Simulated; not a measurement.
Migration barriers of vacancies in nitrides: PBE bands (plane waves to 420 eV, PAW, climbing-image NEB) beside r2SCAN single points (500 eV) at the PBE geometries. Forward barriers of single hops from the lowest site run, static nuclei, no finite-size correction. The rows are a random draw from the bands that converged and passed our checks of state and shape. Saddle orders were checked for a part of the study's bands only and are not shown. Vacancies start on their lattice site; split forms were not set up. Charge states are imposed.

```tsv
Defect	Route	Hop (Å), direction in the unit cell	End over start, densest mesh run (eV)	Cell and PBE mesh	r2SCAN k-points	PBE (eV)	r2SCAN (eV)
N vacancy in zinc-blende BN, charge -1	a nearby N jumps into the vacancy	2.52 along (0.01, -0.50, -0.49)	0.00	64 sites, 2×2×2 shifted	same mesh	5.13	5.31
Al vacancy in zinc-blende AlN, charge -3	a nearby Al jumps into the vacancy	3.04 along (0.00, 0.49, -0.49)	0.00	64 sites, Γ	same mesh	2.11	___
N vacancy in zinc-blende BN, charge +1	a nearby N jumps into the vacancy	2.53 along (0.00, -0.49, -0.49)	0.00	64 sites, 2×2×2 shifted	same mesh	7.34	7.67
N vacancy in zinc-blende GaN, charge +1	a nearby N jumps into the vacancy	3.19 along (0.00, -0.50, -0.50)	0.00	64 sites, one k-point at (0.250, 0.250, 0.250)	same mesh	3.91	4.27
Al vacancy in Ti2AlN (P6_3/mmc), charge 0	a nearby Al jumps into the vacancy	2.91 along (-0.97, 0.00, 0.00)	0.00	72 sites, 2×2×1 through Γ	same mesh	0.68	0.67
N vacancy in wurtzite GaN, charge +1	a nearby N jumps into the vacancy	3.20 along (-1.00, -0.99, 0.00)	0.00	72 sites, one k-point at (0.125, 0.250, 0.250)	same mesh	3.60	___
Ga vacancy in wurtzite GaN, charge -3	a nearby Ga jumps into the vacancy	3.11 along (0.00, 0.96, 0.00)	0.00	72 sites, one k-point at (0.125, 0.250, 0.250)	same mesh	2.15	2.41
```

Q: Complete the blanks.

A: 
- Al vacancy in zinc-blende AlN, charge -3, r2SCAN (eV): 2.33
- N vacancy in wurtzite GaN, charge +1, r2SCAN (eV): 3.99
